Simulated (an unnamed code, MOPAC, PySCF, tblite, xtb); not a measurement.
Scan of H₂Si, triplet (an excited state: the ground state is a singlet): map of symmetric stretch and bend. Scanned: Si-H bond length and H-Si-H angle.

- GFN2-xTB, 300 K electronic temperature (tblite)
- UHF/def2-SVP (PySCF)
- FCI/cc-pVDZ = full CI/cc-pVDZ, frozen core run with the unnamed code
- UHF/cc-pVDZ (unnamed code)
- MP2/cc-pVDZ = MP2 on UHF/cc-pVDZ, frozen core (unnamed code)
- CCSD/cc-pVDZ = unnamed code with CCSD on UHF/cc-pVDZ, frozen core
- CCSD(T)/cc-pVDZ = CCSD(T) on UHF/cc-pVDZ, frozen core in the unnamed code
- CASSCF(6,6)/cc-pVDZ (unnamed code)
- MRCISD+Q/cc-pVDZ = unnamed code with FIC MRCISD+Q on CASSCF(6,6)/cc-pVDZ, frozen core
- NEVPT2/cc-pVDZ = SC NEVPT2 on CASSCF(6,6)/cc-pVDZ, frozen core run with the unnamed code
- NEVPT4(SD)/cc-pVDZ = FIC NEVPT4(SD) on CASSCF(6,6)/cc-pVDZ, frozen core (unnamed code)
- CCSDT/cc-pVDZ = CCSDT on UHF/cc-pVDZ, frozen core in the unnamed code
- CCSDT(Q)/cc-pVDZ = CCSDT(Q) on UHF/cc-pVDZ, frozen core (unnamed code)
- UKS-PBE/cc-pVDZ = unrestricted PBE/cc-pVDZ (unnamed code)
- UKS-PBE0/cc-pVDZ = unnamed code with unrestricted PBE0/cc-pVDZ
- PM3, unrestricted, heats of formation (MOPAC)
- PM6, unrestricted, heats of formation (MOPAC)
- GFN1-xTB (xtb)
- UKS-B3LYP/6-31G* = PySCF with unrestricted B3LYP/6-31G*, spherical d
- UKS-BP86/6-31G* = unrestricted BP86/6-31G*, spherical d (PySCF)
- UKS-B3LYP/LANL2DZ = unrestricted B3LYP/LANL2DZ, with its core potentials past Ne (PySCF)
- UKS-LDA (SVWN5)/6-31G* = unrestricted LDA (SVWN5)/6-31G*, spherical d in PySCF

Energies in kJ/mol at chosen points (x: Si-H bond length (Å); y: H-Si-H angle (°)), relative to x = 1.49, y = 118.78:

```tsv
method	(1.85, 150.89)	(1.71, 112.39)	(1.49, 100.90)	(1.85, 180)	(1.78, 100.90)	(1.35, 78.98)	(1.64, 70)
GFN2-xTB	123.2	63.6	13.0	147.3	93.0	119.4	138.2
UHF	198.2	74.9	16.3	259.1	125.1	140.3	169.6
FCI/cc-pVDZ	160.2	56.7	15.2	241.0	98.2	139.9	142.9
UHF/cc-pVDZ	192.1	70.9	16.2	252.5	120.0	142.4	167.0
MP2/cc-pVDZ	186.1	66.3	15.6	263.0	113.1	138.3	154.3
CCSD/cc-pVDZ	165.6	59.2	15.3	244.4	101.9	139.9	146.3
CCSD(T)/cc-pVDZ	162.2	57.6	15.2	242.5	99.5	139.8	143.8
CASSCF(6,6)/cc-pVDZ	145.9	47.3	14.9	228.2	86.1	143.5	134.1
MRCISD+Q/cc-pVDZ	161.1	57.3	14.9	245.3	98.9	139.1	143.0
NEVPT2/cc-pVDZ	153.0	52.6	15.2	235.1	92.8	141.2	138.8
NEVPT4(SD)/cc-pVDZ	159.4	56.5	15.0	242.9	97.8	139.6	142.3
CCSDT/cc-pVDZ	160.4	56.8	15.2	241.1	98.3	139.9	142.9
CCSDT(Q)/cc-pVDZ	160.2	56.7	15.2	241.0	98.2	139.9	142.9
UKS-PBE/cc-pVDZ	140.0	44.9	15.4	218.1	83.1	143.1	133.4
UKS-PBE0/cc-pVDZ	158.8	54.8	15.8	233.9	96.8	140.8	143.8
PM3	188.5	73.3	15.0	302.7	126.8	79.6	212.3
PM6	152.5	54.6	15.5	200.7	101.2	116.0	209.1
GFN1-xTB	124.1	50.8	1.4	127.8	80.1	88.0	101.9
UKS-B3LYP/6-31G*	159.3	57.0	14.7	227.3	98.3	137.1	147.5
UKS-BP86/6-31G*	147.0	49.4	14.4	225.4	88.3	138.6	137.8
UKS-B3LYP/LANL2DZ	162.8	58.8	15.3	249.9	100.4	135.9	147.4
UKS-LDA (SVWN5)/6-31G*	145.8	48.0	14.0	228.3	86.4	137.4	134.2
```
